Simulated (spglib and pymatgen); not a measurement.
# CsAgCl2 in P4/nmm

```cif
data_Ag2Cl4Cs2
_chemical_formula_sum 'Cs2 Ag2 Cl4'
_space_group_name_H-M_alt 'P4/nmm :1'
_space_group_IT_number 129
_space_group_name_Hall 'P 4ab 2ab -1ab'
_cell_length_a 5.06837
_cell_length_b 5.06837
_cell_length_c 9.85873
_cell_angle_alpha 90.000
_cell_angle_beta 90.000
_cell_angle_gamma 90.000
loop_
_space_group_symop_operation_xyz
  'x, y, z'
  '-y+1/2, x+1/2, z'
  '-x, -y, z'
  'y+1/2, -x+1/2, z'
  'x+1/2, -y+1/2, -z'
  '-y, -x, -z'
  '-x+1/2, y+1/2, -z'
  'y, x, -z'
  '-x+1/2, -y+1/2, -z'
  'y, -x, -z'
  'x+1/2, y+1/2, -z'
  '-y, x, -z'
  '-x, y, z'
  'y+1/2, x+1/2, z'
  'x, -y, z'
  '-y+1/2, -x+1/2, z'
loop_
_atom_site_label
_atom_site_type_symbol
_atom_site_symmetry_multiplicity
_atom_site_Wyckoff_symbol
_atom_site_fract_x
_atom_site_fract_y
_atom_site_fract_z
_atom_site_occupancy
Cs1 Cs 2 c 0.00000 0.50000 0.29528 1
Ag1 Ag 2 c 0.50000 0.00000 0.09893 1
Cl1 Cl 2 c 0.50000 0.00000 0.35472 1
Cl2 Cl 2 a 0.00000 0.00000 0.00000 1
```

Problem. What layers does a cut along (101) meet, and what is the surface unit cell?

Solution. Surface mesh 5.068 Å × 11.085 Å, angle 90.0°, area 56.18 Å². The stacking repeats (up to a lateral shift) every 4.508 Å. Layers (atoms within 0.1 Å grouped), per mesh:

```tsv
layer	height (Å)	atoms	formal charge	gap to next (Å)
1	0.00	Cl	-1	0.21
2	0.21	Ag	+1	0.45
3	0.65	Cl	-1	0.92
4	1.58	Cs	+1	0.41
5	1.99	Cs	+1	0.92
6	2.91	Cl	-1	0.45
7	3.35	Ag	+1	0.21
8	3.56	Cl	-1	0.94
```

With formal charges Cs +1, Ag +1, Cl -1: the layers are charged, but a repeat unit that starts at layer 1 has no dipole, Tasker type II (non-polar for that cut).

Structure: Materials Project mp-567558, relaxed with DFT. Worked out with spglib and pymatgen to 0.01 Å.
